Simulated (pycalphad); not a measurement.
An equivalent pycalphad script:

```python
from pycalphad import Database, equilibrium, calculate, variables as v
import numpy as np
db = Database('COST507.tdb')
comps = ['AL', 'MG', 'LI', 'VA']
phases = ['AL12MG17', 'AL2LI3', 'AL4LI9', 'ALLI', 'ALLIMG_TAU', 'ALMG_BETA', 'ALMG_EPS', 'ALMG_GAMMA', 'BCC_A2', 'FCC_A1', 'HCP_A3', 'LIQUID']
eq = equilibrium(db, comps, phases, {v.X('MG'): 0.0302, v.X('LI'): 0.0017, v.T: np.arange(1100, 349, -40), v.P: 101325, v.N: 1}, output=['HM', 'SM'])
```

Computed with pycalphad from the COST 507 light-alloy database (1999), at 1 atm. These are 1990s assessments: newer ones move some temperatures and phases. Phase fractions are per mole of atoms. Kinetics are ignored, which matters at the lower temperatures.

Results at three of the temperatures:

```
T = 900.00 K, P = 101325 Pa, N = 1 mol of atoms
G = -36957 J/mol, H = 18585 J/mol, S = 61.71 J/(mol K)  (SER reference)
chemical potentials (J/mol): Al -36045, Mg -62696, Li -99515
phase             fraction      x(Al)      x(Mg)      x(Li)
FCC_A1              0.8565     0.9752     0.0231     0.0017
LIQUID              0.1435     0.9259     0.0725     0.0017
```

```
T = 860.00 K, P = 101325 Pa, N = 1 mol of atoms
G = -34571 J/mol, H = 15941 J/mol, S = 58.73 J/(mol K)  (SER reference)
chemical potentials (J/mol): Al -33765, Mg -57008, Li -95349
phase             fraction      x(Al)      x(Mg)      x(Li)
FCC_A1              1.0000     0.9681     0.0302     0.0017
```

```
T = 780.00 K, P = 101325 Pa, N = 1 mol of atoms
G = -29993 J/mol, H = 13442 J/mol, S = 55.69 J/(mol K)  (SER reference)
chemical potentials (J/mol): Al -29283, Mg -49546, Li -87278
phase             fraction      x(Al)      x(Mg)      x(Li)
FCC_A1              1.0000     0.9681     0.0302     0.0017
```

Changes of the phase set, refined by bisection:

| T (K) | phases above | phases below |
|---|---|---|
| 919.7 | liquid | fcc + liquid |
| 889.5 | fcc + liquid | fcc |
| 446.5 | fcc | ALMG_BETA + fcc |

Database names, with the compositions (at.%) that they take in these runs: ALMG_BETA: Al 61 Mg 39. FCC_A1 is fcc.
